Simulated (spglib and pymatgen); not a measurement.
The cell below is in an arbitrary setting: basis, origin, orientation and order of atoms are not standard.

```yaml
crystal:
  lattice:
    - [8.95008, -5.16733, 0.00000]
    - [2.98336, 5.16733, -14.64001]
    - [-2.98336, 5.16733, 0.00000]
  atoms:
    - { symbol: Ba, position: [0.66683, 0.58339, 0.32061] }
    - { symbol: Ba, position: [0.17887, 0.73802, 0.01135] }
    - { symbol: Ba, position: [0.50016, 0.08339, 0.32061] }
    - { symbol: Ba, position: [0.67887, 0.23802, 0.01135] }
    - { symbol: Ba, position: [0.35757, 0.89265, 0.70209] }
    - { symbol: Ba, position: [0.19090, 0.39265, 0.70209] }
    - { symbol: O, position: [0.69398, 0.39936, 0.21802] }
    - { symbol: O, position: [0.16911, 0.23802, 0.01135] }
    - { symbol: O, position: [0.01666, 0.07668, 0.86338] }
    - { symbol: O, position: [0.69839, 0.23802, 0.54063] }
    - { symbol: O, position: [0.37043, 0.89936, 0.21802] }
    - { symbol: O, position: [0.68863, 0.73802, 0.54063] }
    - { symbol: O, position: [0.69311, 0.57668, 0.86338] }
    - { symbol: O, position: [0.68863, 0.73802, 0.01135] }
    - { symbol: O, position: [0.01666, 0.07668, 0.33403] }
    - { symbol: O, position: [0.16463, 0.39936, 0.15932] }
    - { symbol: O, position: [0.16376, 0.57668, 0.33403] }
    - { symbol: O, position: [0.84108, 0.89936, 0.15932] }
    - { symbol: O, position: [0.84108, 0.89936, 0.68867] }
    - { symbol: O, position: [0.48731, 0.07668, 0.80468] }
    - { symbol: O, position: [0.15935, 0.73802, 0.48207] }
    - { symbol: O, position: [0.16911, 0.23802, 0.48207] }
    - { symbol: O, position: [0.69398, 0.39936, 0.68867] }
    - { symbol: O, position: [0.16376, 0.57668, 0.80468] }
    - { symbol: Ru, position: [0.09763, 0.15259, 0.18221] }
    - { symbol: Ru, position: [0.93096, 0.65259, 0.18221] }
    - { symbol: Ru, position: [0.92677, 0.32345, 0.84049] }
    - { symbol: Ru, position: [0.76010, 0.82345, 0.84049] }
    - { symbol: Tb, position: [0.42887, 0.48802, 0.51135] }
    - { symbol: Tb, position: [0.92887, 0.98802, 0.51135] }
```

What is the symmetry of this crystal? Give space group, standard cell and sites.

Hexagonal, point group 6/mmm, Pearson symbol hP30; the primitive cell holds 30 atoms. Sites, in one of the equivalent choices of origin:

Space group P6₃/mmc (No. 194); a = 5.9667 Å, b = 5.9667 Å, c = 14.6400 Å, α = 90.00°, β = 90.00°, γ = 120.00°

| atom | site | symmetry | x | y | z |
|---|---|---|---|---|---|
| Ba | 4f | 3m. | 0.6667 | 0.3333 | 0.0954 |
| Ba | 2b | -6m2 | 0.0000 | 0.0000 | 0.2500 |
| Tb | 2a | -3m. | 0.0000 | 0.0000 | 0.0000 |
| Ru | 4f | 3m. | 0.3333 | 0.6667 | 0.1646 |
| O | 12k | .m. | 0.1764 | 0.3529 | 0.0887 |
| O | 6h | mm2 | 0.0195 | 0.5098 | 0.2500 |

The structure is the DFT-relaxed one (GGA, GGA+U or r2SCAN) of Materials Project entry mp-6345. By spglib and pymatgen, symprec 0.01 Å.
